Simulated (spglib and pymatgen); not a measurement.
Space group C2/c (No. 15); a = 7.058 Å, b = 4.432 Å, c = 7.789 Å, α = γ = 90.00°, β = 107.83°

| atom | site | symmetry | x | y | z |
|---|---|---|---|---|---|
| Sr | 4e | 2 | 0.0000 | 0.1788 | 0.2500 |
| C | 8f | 1 | 0.2753 | 0.1469 | 0.0576 |

### Question
Do the factor-group analysis of the Γ-point phonons.

### Answer
Point group 2/m, 6 atoms in the primitive cell, 18 modes. Γ = 4Ag + 5Bg + 4Au + 5Bu. Acoustic: Au + 2Bu. IR active: 3Au + 3Bu. Raman active: 4Ag + 5Bg. Silent: none. (Labels as in phonopy's character tables, standard setting.)

The structure is the DFT-relaxed one (GGA, GGA+U or r2SCAN) of Materials Project entry mp-10497. Worked out with spglib and pymatgen to 0.01 Å.
